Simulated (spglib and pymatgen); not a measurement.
Consider the following.

```cif
data_S16Sr4Tm8
_chemical_formula_sum 'Sr4 Tm8 S16'
_space_group_name_H-M_alt 'P 1'
_space_group_IT_number 1
_cell_length_a 11.95968
_cell_length_b 3.93145
_cell_length_c 14.16221
_cell_angle_alpha 90.000
_cell_angle_beta 90.000
_cell_angle_gamma 90.000
loop_
_space_group_symop_operation_xyz
  'x, y, z'
loop_
_atom_site_label
_atom_site_type_symbol
_atom_site_fract_x
_atom_site_fract_y
_atom_site_fract_z
_atom_site_occupancy
Sr1 Sr 0.25953 0.25000 0.83653 1
Sr2 Sr 0.74047 0.75000 0.16347 1
Sr3 Sr 0.24047 0.75000 0.33653 1
Sr4 Sr 0.75953 0.25000 0.66347 1
Tm1 Tm 0.93693 0.25000 0.88939 1
Tm2 Tm 0.06307 0.75000 0.11061 1
Tm3 Tm 0.56307 0.75000 0.38939 1
Tm4 Tm 0.43693 0.25000 0.61061 1
Tm5 Tm 0.91756 0.25000 0.40022 1
Tm6 Tm 0.08244 0.75000 0.59978 1
Tm7 Tm 0.58244 0.75000 0.90022 1
Tm8 Tm 0.41756 0.25000 0.09978 1
S1 S 0.70506 0.25000 0.33090 1
S2 S 0.29494 0.75000 0.66910 1
S3 S 0.79494 0.75000 0.83090 1
S4 S 0.20506 0.25000 0.16910 1
S5 S 0.62651 0.25000 0.02800 1
S6 S 0.37349 0.75000 0.97200 1
S7 S 0.87349 0.75000 0.52800 1
S8 S 0.12651 0.25000 0.47200 1
S9 S 0.52637 0.25000 0.78414 1
S10 S 0.47363 0.75000 0.21586 1
S11 S 0.97363 0.75000 0.28414 1
S12 S 0.02637 0.25000 0.71586 1
S13 S 0.91259 0.25000 0.07658 1
S14 S 0.08741 0.75000 0.92342 1
S15 S 0.58741 0.75000 0.57658 1
S16 S 0.41259 0.25000 0.42342 1
```

What is the symmetry of this crystal? Give space group, standard cell and sites.

Orthorhombic, point group mmm, Pearson symbol oP28; the primitive cell holds 28 atoms. Sites, in one of the equivalent choices of origin:

Space group Pnma (No. 62); a = 11.960 Å, b = 3.931 Å, c = 14.162 Å, α = β = γ = 90.00°

```csv
atom,site,symmetry,x,y,z
Sr,4c,.m.,0.2405,0.7500,0.3365
Tm,4c,.m.,0.0631,0.7500,0.1106
Tm,4c,.m.,0.4176,0.2500,0.0998
S,4c,.m.,0.2051,0.2500,0.1691
S,4c,.m.,0.1265,0.2500,0.4720
S,4c,.m.,0.0264,0.2500,0.7159
S,4c,.m.,0.4126,0.2500,0.4234
```

Coordinates from mp-1194307 of the Materials Project (computed, not measured). (spglib and pymatgen; tolerance 0.01 Å.)
